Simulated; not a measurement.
# Bands, cutoff and cost in G0W0 for BiAs (buckled honeycomb monolayer), part 2 of 2

How do accuracy and time trade against each other in G0W0 on BiAs (buckled honeycomb monolayer)?

G0W0 on PBEsol, plane waves, PAW; PAW set soft_1. Known limits of the many-body steps: not at the basis limit; coarse mesh for a sheet; no spin-orbit coupling.

So far. Step 4 (682 empty bands, screening to 90 eV): Against the run with 6×6×1 mesh, 317 empty bands, screening to 54 eV, PAW set soft_1 files, the gap moves by +0.09 eV.

## 5. 1253 empty bands, screening to 135 eV

input.yaml

```yaml
crystal:
  lattice:
    - [3.9304314177, 0.0, 0.0]
    - [-1.9652157088, 3.4038534556, 0.0]
    - [0.0, 0.0, 26.3]
  atoms:
    - { symbol: As, position: [0.3333333333, 0.6666666667, 0.4706278333] }
    - { symbol: Bi, position: [0.6666666667, 0.3333333333, 0.5293721667] }
  periodic: [true, true, false]
kpoints:
  mp_grid: { grid: [6, 6, 1] }
hamiltonian:
  xc: pbesol
  pseudopotentials: { kind: paw, paw: { folder: soft_1 }, xc_functional: pbe }
scf:
  occupations: { method: fixed }
gw:
  n_empty_bands: 1253
  ecut_chi: 135.0
  qp_bands: [v2, c2]
  qp_kpoints: band_edges
  screening: { model: contour_deformation }
```

Launch:

```
$ dft run input.yaml --threads 4 --pin off --max-ram 17510MiB --backend cpu --events-out ev --progress --plain --runs-dir out
```

Numbers of over 12 decimals in the logs are rounded to 6 here.

The log of the run:

```text
[...]
Crystal: 2 atoms, lattice volume = 351.858 Å³
Basis set: ecut = 420 eV, 6951 PW (Γ)
Bands: 19, of which v1, the nominal top of the filled ones, is band 15 counted from 1 (14 counted from 0)
Symmetry: 6 space group operations
[...]
k-points: 7 of 36 (time reversal used)
[...]
1    17     -1.5826    -8.1423    -3.6395   -11.9820  0.7002    -1.3798    -1.3823  root
[...]
6    14     -6.8717   -14.9848     1.7214   -12.7530  0.6314    -7.4033    -7.3820  root
     6    15     -6.7282   -14.9004     1.5259   -12.8121  0.6567    -7.3199    -7.2906  root
     6    16     -3.1694    -7.4370    -3.2327   -10.8483  0.6977    -2.9887    -2.9908  root
     6    17     -1.3247    -7.3814    -3.9618   -11.5135  0.6532    -1.1520    -1.1545  root
[key lines of the parts left out:]
SCF converged after 10 iterations
Free energy (F): -17057.076472 eV
Fermi energy:    -4.768718 eV
```

It took 16 min on 4 threads of Intel Xeon 6975P-C (Granite Rapids), shared host; peak memory 9.9 GiB.

Numbers from this step:

| Quantity | Value |
| --- | --- |
| bands summed | 1268 |
| plane waves in the screening matrix | 1285 |
| G0W0 gap on the mesh | 1.835 eV |
| k of the valence top | 0, 0, 0 |
| k of the conduction bottom | 0, 0, 0 |
| starting gap on the mesh | 1.118 eV |
| least direct G0W0 gap on the computed points | 1.835 eV |

Against the run with 6×6×1 mesh, 682 empty bands, screening to 90 eV, PAW set soft_1 files, the gap moves by +0.005 eV.

## 6. Changing the k mesh: 3×3×1 mesh, 317 empty bands, screening to 54 eV, PAW set soft_1 files

A second mesh at equal bands and cutoff isolates the sampling error. Bands and cutoff differ from the step before, so it is read against an earlier run that matches them.

Changes to input.yaml since step 5:

```diff
@@ -10,3 +10,3 @@
 kpoints:
-  mp_grid: { grid: [6, 6, 1] }
+  mp_grid: { grid: [3, 3, 1] }
 hamiltonian:
@@ -17,4 +17,4 @@
 gw:
-  n_empty_bands: 1253
-  ecut_chi: 135.0
+  n_empty_bands: 317
+  ecut_chi: 54.0
   qp_bands: [v2, c2]
```

The log of the run:

```text
[...]
Crystal: 2 atoms, lattice volume = 351.858 Å³
Basis set: ecut = 420 eV, 6951 PW (Γ)
Bands: 19, of which v1, the nominal top of the filled ones, is band 15 counted from 1 (14 counted from 0)
Symmetry: 6 space group operations
[...]
k-points: 3 of 9 (time reversal used)
[...]
0    16     -3.4390    -8.4244    -3.6686   -12.4324  0.6929    -3.0915    -3.0997  root
     0    17     -1.2185    -9.5971    -3.8232   -13.8318  0.7001    -0.7959    -0.8069  root
     1    14     -5.8183   -15.8280     2.0372   -13.7489  0.6570    -5.8604    -5.8603  root
     1    15     -5.5611   -14.5356     1.6190   -12.8721  0.6690    -5.6053    -5.6056  root
     1    16     -3.3121    -7.5294    -3.3837   -11.0903  0.6889    -3.1329    -3.1349  root
     1    17     -1.3119    -7.0251    -3.8256   -11.0657  0.7629    -1.0874    -1.0970  root
[key lines of the parts left out:]
SCF converged after 10 iterations
Free energy (F): -17056.681189 eV
Fermi energy:    -4.488670 eV
```

Wall time 12 s (4 threads); peak memory 2.2 GiB.

Numbers from this step:

* bands summed: 332
* plane waves in the screening matrix: 337
* G0W0 gap on the mesh: 1.333 eV
* k of the valence top: 0, 0, 0
* k of the conduction bottom: 0, 0.3333, 0
* starting gap on the mesh: 1.050 eV
* least direct G0W0 gap on the computed points: 1.369 eV

Against the run with 6×6×1 mesh, 317 empty bands, screening to 54 eV, PAW set soft_1 files, the gap moves by −0.41 eV, while the start moved by −0.07 eV.

## 7. Convergence and cost

Times are wall times on 4 threads of Intel Xeon 6975P-C (Granite Rapids), shared host, good to a factor of about two.

```csv
mesh,files,frequency,bands summed,cutoff (eV),start (eV),G0W0 (eV),time,host memory (GiB)
6×6×1,PAW set soft_1,contour deformation,127,27,1.118,1.569,11 s,1.2
6×6×1,PAW set soft_1,contour deformation,332,54,1.118,1.739,46 s,3.0
6×6×1,PAW set soft_1,contour deformation,697,90,1.118,1.830,3.6 min,8.3
6×6×1,PAW set soft_1,contour deformation,1268,135,1.118,1.835,16 min,9.9
3×3×1,PAW set soft_1,contour deformation,332,54,1.050,1.333,12 s,2.2
```

The parts of the quasiparticle energy at the two band edges (eV; QP = start + Σx + Σc − Vxc):

```csv
run,edge,start,Σx,Σc,Vxc,Z,QP
127 bands,valence top,-4.77,-15.61,1.27,-14.57,0.70,-4.54
127 bands,conduction bottom,-3.53,-7.97,-2.66,-11.18,0.71,-2.97
332 bands,valence top,-4.77,-15.61,0.91,-14.57,0.69,-4.90
332 bands,conduction bottom,-3.53,-7.97,-2.84,-11.18,0.71,-3.16
697 bands,valence top,-4.77,-15.61,0.67,-14.57,0.69,-5.14
697 bands,conduction bottom,-3.65,-9.10,-3.09,-12.54,0.71,-3.31
1268 bands,valence top,-4.77,-15.61,0.55,-14.57,0.69,-5.26
1268 bands,conduction bottom,-3.65,-9.10,-3.21,-12.54,0.71,-3.42
```

 Where G0W0 reorders the edges (127 bands and 332 bands), the two states listed lie further apart at the start than the starting gap.

## 8. What came out

```yaml
127_bands_27_ev: 1.569 eV
332_bands_54_ev: 1.739 eV
697_bands_90_ev: 1.830 eV
1268_bands_135_ev: 1.835 eV
estimated_limit_in_bands_and_cutoff: 1.84 eV
mesh_and_start: 6×6×1, PBEsol
```

In words: A line in one over the bands through the two highest rungs gives 1.84 eV, +0.01 eV from the top rung; the pair below can't check it, so it is rough. The rungs stand 0.27 eV (127 bands), 0.10 eV (332 bands), 0.01 eV (697 bands) and 0.01 eV (1268 bands) from it. From 127 to 1268 bands the gap moves by +0.27 eV while the time grows 86-fold. On the 3×3×1 mesh in place of 6×6×1 the gap differs by −0.41 eV, of which −0.07 eV is already in the start. The cheapest rung within 0.1 eV of this estimate is that with 697 bands (3.6 min). Where an edge is built on 6p states of lead, bismuth or thallium, scalar-relativistic gaps usually stand too wide, by a few tenths to over one eV. The mesh in the plane is coarse for a sheet; gap and any exciton binding can still move on denser ones. The many-body steps are scalar-relativistic: spin-orbit coupling is not in them.

[Paths, hosts, dates, memory and timing lines, banners, echoed tables and standing remarks are left out of the program output.]

[Logs are printed without paths, hosts, clocks, repeated set-up lines and the standing remarks that a program may print on its own settings, such as how far it seeks lower states.]

[Runs of the session that timed out or met a known fault of the program may be left out.]

[Cells called generated may have been cut or substituted from an entry of the Crystallography Open Database or the Materials Project.]

[Hosts, paths, dates, database ids (printed as entryN), source tags and the programs' standing remarks are cut or masked in the printed files.]
